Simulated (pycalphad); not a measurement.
All values are pycalphad results on the COST 507 light-alloy database (1999) (1 atm), not direct measurements. These are 1990s assessments: newer ones move some temperatures and phases.

## Al-0.64Zn-1.14Sn (at.%): equilibrium cooling sequence

| T (°C) | phases above | phases below |
|---|---|---|
| 650.7 | LIQUID | FCC_A1 + LIQUID |
| 224.8 | FCC_A1 + LIQUID | BCT_A5 + FCC_A1 + LIQUID |
| 224.7 | BCT_A5 + FCC_A1 + LIQUID | BCT_A5 + FCC_A1 |

Changes were sought between steps of 25 K, so a narrower field can be missed.

FCC_A1 is fcc; BCT_A5 is bct (Sn).
